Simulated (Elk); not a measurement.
Elk 10.2.4, DFT, PBE, all-electron FP-LAPW, Elk's shipped species files: zinc-blende GaAs, atoms displaced, 4 atoms. Basis and mesh were picked for this test and aren't claimed converged.

| Quantity | Result |
|---|---|
| cell | 7.99, 4.00, 4.00 Å; 60, 60, 60° |
| distance to the nearest atom | 2.42 to 2.43 Å |
| task | ground state |
| xctype | 20 |
| swidth | 0.001 Hartree |
| k mesh (ngridk) | 2×4×4 |
| maxscl | 100 |
| mixtype | 3 (default) |
| mixsdb | 5 (default) |
| broydpm | [0.4, 0.15] (default) |
| rgkmax | 7 (default) |
| empty states an atom (nempty) | 4 (default) |
| epspot (Hartree) | 1e-06 (default) |
| epsengy (Hartree) | 0.0001 (default) |
| k-points after symmetry | 32 |
| largest matrix size | 383 |
| valence states | 44 |

It runs on a single node (AMD EPYC (Zen 5), 96 cores on 1 socket, no SMT, 12 L3 cache groups).

Times are wall-clock medians of two to five repeats, from the common launch until the last copy ends, with nothing else on the machine. Processes are pinned to neighbouring cores unless said otherwise. Build: conda-forge: no MPI, OpenMP (GNU), OpenBLAS with its own threads, FFTW. Other compilers and libraries give other times. Scratch files lie in a memory file system.

Ways to fill 96 cores (the node offers 329 GiB):
- 12 copies of 8 threads, 1 BLAS thread
- 48 copies of 2 threads, 1 BLAS thread
- 3 copies of 32 threads, 1 BLAS thread

### Question
Which packing maximises jobs per hour, and what does it cost in the time of one job?

### Answer
48 copies of 2 threads, 1 BLAS thread: 10000 jobs an hour. At the low end 3 copies of 32 threads, 1 BLAS thread gives 2700. The best is the narrowest job tried, and narrower ones have no timing here. One job is done soonest with 3 copies of 32 threads, 1 BLAS thread (4.0 s against 17 s). Alone on the node, 32 threads, 1 BLAS thread takes 3.6 s; beside 2 other copies 4.0 s.

```
way                                    time till all copies end  jobs an hour  memory in all, scratch files included
-------------------------------------  ------------------------  ------------  -------------------------------------
48 copies of 2 threads, 1 BLAS thread                      17 s         10000                                4.1 GiB
12 copies of 8 threads, 1 BLAS thread                     4.9 s          8700                                1.6 GiB
3 copies of 32 threads, 1 BLAS thread                     4.0 s          2700                                1.0 GiB
```
